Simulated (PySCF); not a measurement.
Gas-phase reaction: CSe2 + 3 C3H8 ⇌ 2 Se(CH3)2 + 6 CH2

Energies from PySCF (xtb for GFN2), thermal terms from the rigid-rotor harmonic-oscillator model, ideal gas at 1 bar. † marks an energy on the PBE0/def2-TZVP geometry and frequencies; other levels use their own. MP2 and CCSD(T) freeze the core. Open shells (unrestricted): CH2 (multiplicity 3); the rest are closed-shell singlets. GFN2 has no spin-polarisation term. Se: all electrons, no relativistic terms. MP2 isn't extrapolated to the basis-set limit. CCSD(T) isn't extrapolated to the basis-set limit.

```tsv
level	ΔH°(298 K), kJ
CCSD(T)/def2-TZVPP†	(withheld)
GFN2-xTB	3374
HF/def2-TZVP†	1547
M06-2X/def2-TZVP†	(withheld)
MP2/def2-SVP†	(withheld)
PBE/def2-TZVP†	2455
PBE0/def2-TZVP	(withheld)
ωB97M-V/def2-TZVP†	2416
```

Fill in the missing entries.


- CCSD(T)/def2-TZVPP†, ΔH°(298 K), kJ: 2363
- M06-2X/def2-TZVP†, ΔH°(298 K), kJ: 2361
- MP2/def2-SVP†, ΔH°(298 K), kJ: 2448
- PBE0/def2-TZVP, ΔH°(298 K), kJ: 2376
